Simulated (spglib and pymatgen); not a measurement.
A powder of Zr6Ni(SnH5)2 is hexagonal.

Simulated powder pattern, Fe Kα, λ = 1.93735 Å (kinematic, ideal powder, no thermal factors, no anomalous dispersion; the 18 strongest lines at most, above 1 %, up to 2θ = 90°):

| 2θ (°) | I/Imax (%) |
|---|---|
| 27.45 | 6.6 |
| 35.38 | 7.5 |
| 41.49 | 100 |
| 42.50 | 54 |
| 44.64 | 67 |
| 45.36 | 23 |
| 48.53 | 60 |
| 49.36 | 13 |
| 53.21 | 40 |
| 63.46 | 17 |
| 75.39 | 6.9 |
| 77.77 | 14 |
| 78.41 | 8.7 |
| 79.39 | 17 |
| 81.46 | 31 |
| 83.74 | 17 |
| 84.94 | 8.6 |
| 85.79 | 6.2 |

Problem. Index the lines and give the lattice centring and cell parameters.

Solution. Centring P, a = b = 8.1648 Å, c = 7.3674 Å, α = β = 90.00°, γ = 120.00°. Lines: 27.45° (1 1 -2 0), 35.38° (2 0 -2 1), 41.49° (1 1 -2 2), 42.50° (2 1 -3 0), 44.64° (2 0 -2 2), 45.36° (2 1 -3 1), 48.53° (3 0 -3 0), 49.36° (1 0 -1 3), 53.21° (2 1 -3 2), 63.46° (0004), 75.39° (3 2 -5 1), 77.77° (4 1 -5 0), 78.41° (3 1 -4 3), 79.39° (2 1 -3 4), 81.46° (3 2 -5 2), 83.74° (3 0 -3 4), 84.94° (4 0 -4 3), 85.79° (4 1 -5 2). The structure behind the pattern has space group P-62c (No. 190); the lines alone need not fix it.

The structure is the DFT-relaxed one (GGA, GGA+U or r2SCAN) of Materials Project entry mp-24672. (spglib and pymatgen; tolerance 0.01 Å.)
